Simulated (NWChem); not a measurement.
Isomers of C2H8OSi, each optimised at PBE0/def2-SVP with NWChem, gas phase unless a solvent is named. Flexible species stand in one conformer each, which need not be the lowest.  Relative energies count from the lowest isomer at each level and are electronic, without zero-point energy, on those geometries.

A: OCC[SiH3]
B: [C@@H](C)([SiH3])O
C: COC[SiH3]
D: CCO[SiH3]

Question: Which isomer is lowest, and do the levels agree? Levels: PBE0/def2-SVP; PBE/def2-TZVP; B3LYP/def2-TZVP; PBE0/def2-TZVP; CAM-B3LYP/def2-TZVP; TPSSh/def2-TZVP.

Answer: All put D lowest.
```tsv
quantity	A	B	C	D
relative energy, PBE0/def2-SVP (kcal/mol)	19.9	23.1	33.6	0.0
relative energy, PBE/def2-TZVP (kcal/mol)	21.3	24.3	35.2	0.0
relative energy, B3LYP/def2-TZVP (kcal/mol)	25.0	28.3	38.2	0.0
relative energy, PBE0/def2-TZVP (kcal/mol)	21.8	25.4	36.7	0.0
relative energy, CAM-B3LYP/def2-TZVP (kcal/mol)	25.4	28.8	38.9	0.0
relative energy, TPSSh/def2-TZVP (kcal/mol)	25.2	28.6	36.9	0.0
```
